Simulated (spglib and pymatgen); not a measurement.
HfPRu: hexagonal, a = 6.3982 Å, b = 6.3982 Å, c = 3.7675 Å, α = 90.00°, β = 90.00°, γ = 120.00°.

Q: Give the spacings of the planes (-2 3 2) and (322) and the angle between them.

A: d(-2 3 2) = 1.401 Å, d(322) = 1.054 Å, angle between normals 57.6°; both lie in the zone [2 10 -13].

Q: Give the spacings of the planes (3 3 -2) and (-2 3 3) and the angle between them.

A: d(3 3 -2) = 0.928 Å, d(-2 3 3) = 1.077 Å, angle between normals 106.0°; both lie in the zone [3 -1 3].

Q: Give the spacings of the planes (113) and (2 3 -1) and the angle between them.

A: d(113) = 1.169 Å, d(2 3 -1) = 1.204 Å, angle between normals 87.3°; both lie in the zone [-10 7 1].

Structure: Materials Project mp-15963, relaxed with DFT. Analysis: spglib and pymatgen, 0.01 Å.
